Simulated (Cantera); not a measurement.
What does this Cantera script print?

```python
import numpy as np
import cantera as ct

gas_names = """
    K O2 F2 O
""".split()
cond_names = """
    K2O(s) KF(s) KF(L)
""".split()


# ... load() reads the species with a 1 bar reference pressure and builds the phases ...
species = {s.name: s for s in load("nasa_gas.yaml", gas_names) + load("nasa_condensed.yaml", cond_names)}
# Each term lists the table entries of one substance; the one whose range holds T is used.
reactions = {
    '4 K(g) + O2(g) = 2 K2O':
        [(-4, ['K']), (-1, ['O2']), (2, ['K2O(s)'])],
    'K2O + F2(g) = O(g) + 2 KF':
        [(-1, ['K2O(s)']), (-1, ['F2']), (1, ['O']), (2, ['KF(s)', 'KF(L)'])],
}


def pick(names, T):
    return next(species[n] for n in names if species[n].thermo.min_temp <= T <= species[n].thermo.max_temp)


results = []
for label, terms in reactions.items():
    print(label)
    print("     T/K   dH/kJ  dS/(J/K)   dG/kJ   log10 K")
    for T in [550, 600, 650, 700, 750, 800, 850, 900, 950]:
        used = [(nu, pick(names, T)) for nu, names in terms]
        dH = sum(nu * s.thermo.h(T) for nu, s in used) / 1e6
        dS = sum(nu * s.thermo.s(T) for nu, s in used) / 1e3
        dG = dH - T * dS / 1e3
        logK = -dG * 1e6 / (ct.gas_constant * T * np.log(10))
        results.append((label, T, dH, dS, dG, logK, [s.name for _, s in used]))
        print(f"{T:8g} {dH:8.1f} {dS:8.1f} {dG:8.1f} {logK:8.2f}")
```

It prints:

```
4 K(g) + O2(g) = 2 K2O
     T/K   dH/kJ  dS/(J/K)   dG/kJ   log10 K
     550  -1064.9   -616.5   -725.8    68.93
     600  -1060.9   -609.6   -695.2    60.52
     650  -1056.9   -603.1   -664.8    53.43
     700  -1052.7   -596.9   -634.8    47.37
     750  -1048.3   -590.9   -605.2    42.15
     800  -1043.7   -585.0   -575.8    37.59
     850  -1038.9   -579.1   -546.7    33.59
     900  -1033.9   -573.4   -517.8    30.05
     950  -1028.7   -567.8   -489.3    26.90
K2O + F2(g) = O(g) + 2 KF
     T/K   dH/kJ  dS/(J/K)   dG/kJ   log10 K
     550   -525.0     -2.8   -523.5    49.71
     600   -525.1     -3.0   -523.3    45.56
     650   -525.3     -3.3   -523.2    42.04
     700   -525.5     -3.6   -523.0    39.03
     750   -525.7     -3.9   -522.8    36.41
     800   -526.0     -4.2   -522.6    34.12
     850   -526.3     -4.6   -522.4    32.10
     900   -526.6     -5.0   -522.1    30.30
     950   -527.0     -5.4   -521.9    28.69
```

Cantera with NASA thermochemical tables; ideal gases at 1 bar, condensed phases pure. Condensed species are held in their standard states even where they would react or evaporate.
